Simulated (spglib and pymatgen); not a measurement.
## EuBiAu in P6₃mc

```cif
data_Au2Bi2Eu2
_chemical_formula_sum 'Eu2 Bi2 Au2'
_space_group_name_H-M_alt 'P63mc'
_space_group_IT_number 186
_space_group_name_Hall 'P 6c -2c'
_cell_length_a 4.84604
_cell_length_b 4.84604
_cell_length_c 8.30142
_cell_angle_alpha 90.000
_cell_angle_beta 90.000
_cell_angle_gamma 120.000
loop_
_atom_site_label
_atom_site_type_symbol
_atom_site_symmetry_multiplicity
_atom_site_Wyckoff_symbol
_atom_site_fract_x
_atom_site_fract_y
_atom_site_fract_z
_atom_site_occupancy
Eu1 Eu 2 a 0.00000 0.00000 0.24367 1
Bi1 Bi 2 b 0.33333 0.66667 0.47405 1
Au1 Au 2 b 0.33333 0.66667 0.04125 1
```

Question: Decompose the zone-centre vibrations into irreducible representations and say which are IR or Raman active.

Answer: Point group 6mm, 6 atoms in the primitive cell, 18 modes. Γ = 3A1 + 3B1 + 3E1 + 3E2. Acoustic: A1 + E1. IR active: 2A1 + 2E1. Raman active: 2A1 + 2E1 + 3E2. Silent: 3B1. (Labels as in phonopy's character tables, standard setting.)

The structure is the DFT-relaxed one (GGA, GGA+U or r2SCAN) of Materials Project entry mp-1018695. By spglib and pymatgen, symprec 0.01 Å.
